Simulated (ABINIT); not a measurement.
# Worked example: self-consistent single point of ScB12 (P1, 13 atoms in the cell) in ABINIT

Method of the run: LDA (PW92), norm-conserving pseudopotentials (PseudoDojo nc-sr-04 LDA standard) (plane waves; ABINIT 10.0.3).

This input was run:

```
# ScB12, PseudoDojo nc-sr-04 LDA standard
pp_dirpath "./"
pseudos "Sc.upf, B.upf"
acell 9.8936543029 9.8936543029 9.8936543029
rprim
         0.0000000000    0.7071067812    0.7071067812
         0.7071067812    0.0000000000    0.7071067812
         0.7071067812    0.7071067812    0.0000000000
natom 13
ntypat 2
znucl 21 5
typat 1 2 2 2 2 2 2 2 2 2 2 2 2
xred
         0.0115620000    0.9975230000    0.0027660000
         0.8394650000    0.2001890000    0.4801490000
         0.1473650000    0.8394990000    0.4972860000
         0.5031650000    0.5012600000    0.1830280000
         0.5031660000    0.4859650000    0.8467550000
         0.4818940000    0.8185700000    0.1757750000
         0.4773480000    0.1651830000    0.8241980000
         0.1713760000    0.4831380000    0.4890020000
         0.8642250000    0.4636250000    0.5057620000
         0.1673320000    0.5138000000    0.8284840000
         0.8257350000    0.5178130000    0.1908950000
         0.5251690000    0.1639740000    0.4719400000
         0.4821960000    0.8494590000    0.5039610000
ecut 1061 eV
occopt 6
tsmear 0.00367493
nband 31
kptopt 1
ngkpt 5 5 5
nshiftk 1
shiftk 0 0 0
nstep 50
tolvrs 1.0e-10
prtwf 0
prtden 0
enunit 1
```

The program printed (abridged):

```
 Symmetries : space group P1 (#  1); Bravais aP (primitive triclinic)

 -outvars: echo values of preprocessed input variables --------
            acell      9.8936543029E+00  9.8936543029E+00  9.8936543029E+00 Bohr
             ecut      3.89910342E+01 Hartree
           enunit           1
              ixc       -1012
         kptrlatt        5    0    0      0    5    0      0    0    5
          kptrlen      4.94682715E+01
            natom          13
            nband          31
            ngfft          60      60      60
             nkpt          63
            nstep          50
             nsym           1
           ntypat           2
           occopt           6
            rprim      0.0000000000E+00  7.0710678120E-01  7.0710678120E-01
                       7.0710678120E-01  0.0000000000E+00  7.0710678120E-01
                       7.0710678120E-01  7.0710678120E-01  0.0000000000E+00
          spgroup           1
           tolvrs      1.00000000E-10
           tsmear      3.67493000E-03 Hartree
            typat      1  2  2  2  2  2  2  2  2  2  2  2  2
             xred      1.1562000000E-02  9.9752300000E-01  2.7660000000E-03
                       8.3946500000E-01  2.0018900000E-01  4.8014900000E-01
                       1.4736500000E-01  8.3949900000E-01  4.9728600000E-01
                       5.0316500000E-01  5.0126000000E-01  1.8302800000E-01
                       5.0316600000E-01  4.8596500000E-01  8.4675500000E-01
                       4.8189400000E-01  8.1857000000E-01  1.7577500000E-01
                       4.7734800000E-01  1.6518300000E-01  8.2419800000E-01
                       1.7137600000E-01  4.8313800000E-01  4.8900200000E-01
                       8.6422500000E-01  4.6362500000E-01  5.0576200000E-01
                       1.6733200000E-01  5.1380000000E-01  8.2848400000E-01
                       8.2573500000E-01  5.1781300000E-01  1.9089500000E-01
                       5.2516900000E-01  1.6397400000E-01  4.7194000000E-01
                       4.8219600000E-01  8.4945900000E-01  5.0396100000E-01
            znucl       21.00000    5.00000

== DATASET  1 ==================================================================

 Real(R)+Recip(G) space primitive vectors, cartesian coordinates (Bohr,Bohr^-1):
 R(1)=  0.0000000  6.9958700  6.9958700  G(1)= -0.0714707  0.0714707  0.0714707
 R(2)=  6.9958700  0.0000000  6.9958700  G(2)=  0.0714707 -0.0714707  0.0714707
 R(3)=  6.9958700  6.9958700  0.0000000  G(3)=  0.0714707  0.0714707 -0.0714707
 Unit cell volume ucvol=  6.8478651E+02 bohr^3
 Angles (23,13,12)=  6.00000000E+01  6.00000000E+01  6.00000000E+01 degrees

 getcut: wavevector=  0.0000  0.0000  0.0000  ngfft=  60  60  60
         ecut(hartree)=     38.991   => boxcut(ratio)=   2.15748

12 -1012 2 -1 1622                            pspcod,pspxc,lmax,lloc,mmax
     nproj     2     2     2

12 -1012 1 -1 1498                            pspcod,pspxc,lmax,lloc,mmax
     nproj     2     2     0

   2.44330999E+03                                ecore*ucvol(ha*bohr**3)

_setup2: Arith. and geom. avg. npw (full set) are    7964.536    7964.507

--- !BeginCycle
solver: {iscf: 7, nstep: 50, nline: 4, wfoptalg: 0, }
tolerances: {tolvrs: 1.00E-10, }
...

     iter   Etot(hartree)      deltaE(h)  residm     vres2
 ETOT  1  -83.461890240192    -8.346E+01 4.993E-02 5.488E+03
 ETOT  2  -83.573032919452    -1.111E-01 7.473E-02 3.330E+03
 ETOT  3  -83.855421652377    -2.824E-01 1.186E-02 3.929E+02
 ETOT  4  -83.881538856028    -2.612E-02 4.898E-02 6.355E+01
 ETOT  5  -83.886523142536    -4.984E-03 9.545E-03 3.320E+00
 ETOT  6  -83.886812653545    -2.895E-04 1.084E-02 6.674E-02
 ETOT  7  -83.886821041201    -8.388E-06 6.052E-03 6.049E-03
 ETOT  8  -83.886821626561    -5.854E-07 3.343E-03 2.218E-04
 ETOT  9  -83.886821651019    -2.446E-08 5.078E-03 4.366E-05
 ETOT 10  -83.886821655104    -4.084E-09 1.607E-03 8.231E-07
 ETOT 11  -83.886821655262    -1.579E-10 2.803E-03 2.500E-08
 ETOT 12  -83.886821655273    -1.117E-11 1.945E-03 5.652E-09
 ETOT 13  -83.886821655273    -1.847E-13 2.958E-03 3.146E-10
 ETOT 14  -83.886821655273    -4.263E-14 1.476E-03 5.664E-11

 At SCF step   14       vres2   =  5.66E-11 < tolvrs=  1.00E-10 =>converged.

 Cartesian components of stress tensor (hartree/bohr^3)
  sigma(1 1)=  1.49578572E-04  sigma(3 2)=  9.63906098E-05
  sigma(2 2)=  1.51706321E-04  sigma(3 1)= -1.63885209E-04
  sigma(3 3)= -4.79825836E-05  sigma(2 1)= -5.00640098E-05

 ----iterations are completed or convergence reached----

 reduced coordinates (array xred) for   13 atoms
       0.011562000000      0.997523000000      0.002766000000
       0.839465000000      0.200189000000      0.480149000000
       0.147365000000      0.839499000000      0.497286000000
       0.503165000000      0.501260000000      0.183028000000
       0.503166000000      0.485965000000      0.846755000000
       0.481894000000      0.818570000000      0.175775000000
       0.477348000000      0.165183000000      0.824198000000
       0.171376000000      0.483138000000      0.489002000000
       0.864225000000      0.463625000000      0.505762000000
       0.167332000000      0.513800000000      0.828484000000
       0.825735000000      0.517813000000      0.190895000000
       0.525169000000      0.163974000000      0.471940000000
       0.482196000000      0.849459000000      0.503961000000
 cartesian forces (eV/Angstrom) at end:
    1     -0.04143803334956    -0.31947752719530    -0.24277415793659
    2     -3.57034234853286     1.81425548339178    -6.05878904730815
    3      0.57941898021169    -0.17775340754211     0.48241414550823
    4     -3.65087817144406    -1.65658468504647    -0.43302875900338
    5      0.01294704819808     0.46273456445761     1.36512527169613
    6      1.92565168876033    -1.56004638313956     3.19959136466869
    7      0.25964580579669     1.16364313194059    -0.19501159820990
    8      1.89686779799370     1.61719930732583     0.57264137548898
    9      5.04364177995213    -0.08074720773938     1.51505659357362
   10      1.21291745878690    -0.29770120062707    -1.50511433030680
   11     -2.12300506980584    -2.92534364101918     2.90368494423702
   12      0.44348542314144     0.84599222530027    -1.15966614735527
   13     -1.98891235970862     1.11382933989298    -0.44412965505259
 frms,max,avg= 2.0060273E+00 6.0587890E+00   3.550E-08 -2.040E-08  5.022E-08 e/A
 length scales=  9.893654302900  9.893654302900  9.893654302900 bohr
              =  5.235496366763  5.235496366763  5.235496366763 angstroms
 Fermi (or HOMO) energy (eV) =   8.30486   Average Vxc (eV)= -11.94966
 Eigenvalues (   eV  ) for nkpt=  63  k points:
 kpt#   1, nband= 31, wtk=  0.00800, kpt=  0.0000  0.0000  0.0000 (reduced coord)
 -41.22884  -20.17190  -20.15454  -20.13214   -7.30140   -2.62566   -2.13414   -1.90035
  -0.62597   -0.22738   -0.10660    0.18571    0.99556    1.11723    1.30252    3.27504
   3.32843    3.74949    5.85443    6.45419    7.04010    7.42460    7.79542   10.71083
  10.89210   10.93534   11.02256   11.12900   11.14319   11.43523   11.60061
 prteigrs : prtvol=0 or 1, do not print more k-points.

--- !EnergyTerms
comment             : Components of total free energy in Hartree
kinetic             :  4.28412538301957E+01
hartree             :  1.26543944021156E+01
xc                  : -2.29379647414927E+01
Ewald energy        : -7.29760114321196E+01
psp_core            :  3.56798790878811E+00
local_psp           : -4.95271880742560E+01
non_local_psp       :  2.49071211016143E+00
internal            : -8.38868159966074E+01
'-kT*entropy'       : -5.65866564220239E-06
total_energy        : -8.38868216552730E+01
total_energy_eV     : -2.28267650485700E+03
band_energy         : -4.73515243408392E+00
...

-Cartesian components of stress tensor (GPa)         [Pressure= -2.4841E+00 GPa]
- sigma(1 1)=  4.40075280E+00  sigma(3 2)=  2.83590917E+00
- sigma(2 2)=  4.46335332E+00  sigma(3 1)= -4.82166849E+00
- sigma(3 3)= -1.41169611E+00  sigma(2 1)= -1.47293377E+00

 Calculation completed.
```

The run converged in 14 iterations.

The starting cell comes from a database of computed structures (which also holds hypothetical and non-ambient phases and stackings), without a prior relaxation at this level. Its atoms were displaced at random from the sites of space group no. 225. Forces in this geometry exceed 1 eV/Å.

Cost on one core of a shared machine: roughly 30 min.
